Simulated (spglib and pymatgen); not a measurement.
Simulated powder pattern, Cu Kα, λ = 1.54184 Å (kinematic, ideal powder, no thermal factors, no anomalous dispersion; the 14 strongest lines at most, above 1 %, up to 2θ = 90°):

```json
[
 {"2θ (°)": "13.99", "I/Imax (%)": "39"},
 {"2θ (°)": "14.17", "I/Imax (%)": "38"},
 {"2θ (°)": "22.23", "I/Imax (%)": "50"},
 {"2θ (°)": "24.67", "I/Imax (%)": "100"},
 {"2θ (°)": "28.19", "I/Imax (%)": "51"},
 {"2θ (°)": "30.31", "I/Imax (%)": "51"},
 {"2θ (°)": "31.68", "I/Imax (%)": "80"},
 {"2θ (°)": "31.93", "I/Imax (%)": "22"},
 {"2θ (°)": "33.45", "I/Imax (%)": "92"},
 {"2θ (°)": "34.47", "I/Imax (%)": "22"},
 {"2θ (°)": "43.17", "I/Imax (%)": "54"},
 {"2θ (°)": "50.59", "I/Imax (%)": "22"},
 {"2θ (°)": "64.85", "I/Imax (%)": "31"},
 {"2θ (°)": "78.99", "I/Imax (%)": "17"}
]
```

### Question
Which structure gives this pattern?
A) Rb4CdBr6, R-3c, hexagonal axes (No. 167), a = b = 13.1130 Å, c = 16.3445 Å, α = β = 90.00°, γ = 120.00°
B) RbCuCl3, Pbcn (No. 60), a = 7.0464 Å, b = 11.8080 Å, c = 6.2272 Å, α = β = γ = 90.00°
C) Rb4CdCl6, R-3c, hexagonal axes (No. 167), a = b = 12.5006 Å, c = 15.6132 Å, α = β = 90.00°, γ = 120.00°
D) RbHg5Cl11, C2/m (No. 12), a = 11.7961 Å, b = 14.3082 Å, c = 6.6215 Å, α = γ = 90.00°, β = 118.51°

### Answer
C, Rb4CdCl6, R-3c, hexagonal axes (No. 167), a = b = 12.5006 Å, c = 15.6132 Å, α = β = 90.00°, γ = 120.00°

Other candidates: RbHg5Cl11, DFT-relaxed, Materials Project mp-1209214; Rb4CdBr6, DFT-relaxed, Materials Project mp-28315; RbCuCl3, DFT-relaxed, Materials Project mp-23055.

Coordinates from mp-22930 of the Materials Project (computed, not measured). By spglib and pymatgen, symprec 0.01 Å.
